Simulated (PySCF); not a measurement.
Gas-phase reaction: 3 C₂H₅OH + 2 C₂H₂ (acetylene) → 3 CH₃CHO (ethanal) + C₄H₁₀ (isobutane)

Energies from PySCF (xtb for GFN2), thermal terms from the rigid-rotor harmonic-oscillator model, ideal gas at 1 bar. The comparison is the NASA 1993 polynomial table, which mixes measured and estimated data. † marks an energy on the PBE0/def2-TZVP geometry and frequencies; other levels use their own. MP2 and CCSD(T) freeze the core. All species are closed-shell singlets. For this reaction the table lies outside the span of B3LYP, M06-2X, MP2, r2SCAN, ωB97M-V, ωB97X-V in their largest bases here; which side is off was not settled. MP2 isn't extrapolated to the basis-set limit. CCSD(T) isn't extrapolated to the basis-set limit.

Levels: a) CCSD(T)/def2-SVP†; b) MP2/def2-TZVPP†; c) GFN2-xTB; d) PBE/def2-SVP.

### Question
Order the levels by the distance of their ΔH°(298 K) from the table for this reaction, closest first.

### Answer
b (-5 kJ), c (+25 kJ), a (-74 kJ), d (-111 kJ)

The table gives -385 kJ. The order holds for this reaction alone, and for the 1993 entries, some of which have been revised since.
